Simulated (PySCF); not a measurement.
Constitutional and geometric isomers with formula CH5BSi. All species are isolated molecules in the gas phase. One relaxed conformer stands for each flexible species; it need not be the lowest. Strings in code marks are SMILES.

Quantity: electronic energy of isomers of CH5BSi relative to `[H]/B=C\[SiH3]`, in eV.

Level 1: B3LYP/3-21G // r2SCAN-D4/def2-TZVP (PySCF)
Level 2: B3LYP/LANL2DZ // r2SCAN-D4/def2-TZVP (PySCF)
Level 3: M06-2X/6-31G* // r2SCAN-D4/def2-TZVP (PySCF)
Level 4: PBE/6-31G* // r2SCAN-D4/def2-TZVP (PySCF)

```csv
species,level 1,level 2,level 3,level 4
`[H]/B=[SiH]/C`,0.74,0.70,1.22,1.05
`B[SiH]=C`,0.256,0.149,0.67,0.45
`C=B[SiH3]`,-0.003,-0.013,0.423,0.272
`CB=[SiH2]`,0.324,0.341,0.89,0.52
`B1C[SiH2]1`,0.301,0.379,0.343,0.140
`BC=[SiH2]`,-0.192,-0.198,0.015,-0.065
```
